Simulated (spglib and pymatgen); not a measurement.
Simulated powder pattern, Cu Kα, λ = 1.54184 Å (kinematic, ideal powder, no thermal factors, no anomalous dispersion; the 14 strongest lines at most, above 1 %, up to 2θ = 90°):

```json
[
 {"2θ (°)": "7.60", "I/Imax (%)": "25"},
 {"2θ (°)": "13.18", "I/Imax (%)": "37"},
 {"2θ (°)": "27.65", "I/Imax (%)": "100"},
 {"2θ (°)": "31.39", "I/Imax (%)": "99"},
 {"2θ (°)": "33.27", "I/Imax (%)": "75"},
 {"2θ (°)": "33.58", "I/Imax (%)": "23"},
 {"2θ (°)": "35.93", "I/Imax (%)": "44"},
 {"2θ (°)": "36.78", "I/Imax (%)": "40"},
 {"2θ (°)": "48.00", "I/Imax (%)": "28"},
 {"2θ (°)": "48.66", "I/Imax (%)": "29"},
 {"2θ (°)": "48.90", "I/Imax (%)": "44"},
 {"2θ (°)": "55.08", "I/Imax (%)": "39"},
 {"2θ (°)": "56.89", "I/Imax (%)": "29"},
 {"2θ (°)": "71.47", "I/Imax (%)": "28"}
]
```

Pick the candidate that matches the pattern.
(A) Dy2SeOF2, P6₃/m (No. 176), a = b = 13.4310 Å, c = 3.7421 Å, α = β = 90.00°, γ = 120.00°
(B) Sm2SeOF2, P6₃/m (No. 176), a = b = 13.7302 Å, c = 3.8498 Å, α = β = 90.00°, γ = 120.00°
(C) NbSeOF7, Pnma (No. 62), a = 11.0360 Å, b = 7.8824 Å, c = 7.0047 Å, α = β = γ = 90.00°
(D) Nd2SeOF2, P6₃/m (No. 176), a = b = 13.9258 Å, c = 3.9081 Å, α = β = 90.00°, γ = 120.00°

A, Dy2SeOF2, P6₃/m (No. 176), a = b = 13.4310 Å, c = 3.7421 Å, α = β = 90.00°, γ = 120.00°

Other candidates: Nd2SeOF2, DFT-relaxed, Materials Project mp-1194517; NbSeOF7, DFT-relaxed, Materials Project mp-17921; Sm2SeOF2, DFT-relaxed, Materials Project mp-1194932.

The structure is the DFT-relaxed one (GGA, GGA+U or r2SCAN) of Materials Project entry mp-1194579. (spglib and pymatgen; tolerance 0.01 Å.)
